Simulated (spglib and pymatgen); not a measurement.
Space group I4/mmm (No. 139); a = 3.790 Å, b = 3.790 Å, c = 23.800 Å, α = 90.00°, β = 90.00°, γ = 90.00°

```tsv
atom	site	symmetry	x	y	z
Sc	4e	4mm	0.0000	0.0000	0.1496
Si	8g	2mm.	0.0000	0.5000	0.0497
Si	4e	4mm	0.0000	0.0000	0.3061
Ni	4d	-4m2	0.0000	0.5000	0.2500
Ni	4e	4mm	0.0000	0.0000	0.4002
```

Problem. Do the factor-group analysis of the Γ-point phonons.

Solution. Point group 4/mmm, 12 atoms in the primitive cell, 36 modes. Γ = 4A1g + 2B1g + 6Eg + 5A2u + B2u + 6Eu. Acoustic: A2u + Eu. IR active: 4A2u + 5Eu. Raman active: 4A1g + 2B1g + 6Eg. Silent: B2u. (Labels as in phonopy's character tables, standard setting.)

Problem. State what symmetry allows for the dielectric, piezoelectric and elastic tensors.

Solution. 
```
Quantity                                                                                Value
------------------------  -------------------------------------------------------------------
Point group                                                                             4/mmm
Centre of inversion                                                                       yes
Chiral (Sohncke) group                                                                     no
Spontaneous polarisation                                                            forbidden
Dielectric tensor                                       2 independent; non-zero ε11, ε22, ε33
Piezoelectric tensor                                                                 all zero
Elastic tensor            6 independent; non-zero C11, C12, C13, C22, C23, C33, C44, C55, C66
```

(Cartesian frame: a along x, b in the xy plane; Voigt indices.)

Structure: Materials Project mp-15605, relaxed with DFT. By spglib and pymatgen, symprec 0.01 Å.
